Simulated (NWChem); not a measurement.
A series in which one site is exchanged, each optimised at B3LYP/6-31G* with NWChem, gas phase unless a solvent is named. Pople sets run with spherical d functions. This build's default masses of Se (78.918 u) and Br (79.917 u) are each other's, which moves their modes by up to 0.6 %.

A: C#CC(Cl)=C=C (C$_{5}$H$_{3}$Cl; site = H)
B: C#CC(Cl)=C=CBr (C₅H₂BrCl; site = Br)
C: C(#C)C(Cl)=C=CCl (C₅H₂Cl₂; site = Cl)
D: C#CC(Cl)=C=CF (C5H2ClF; site = F)

Q: Rank them by vertical ionisation energy, ΔSCF, CAM-B3LYP/def2-SVP (eV), lowest first.

A: A (9.09), B (9.31), C (9.39), D (9.60)
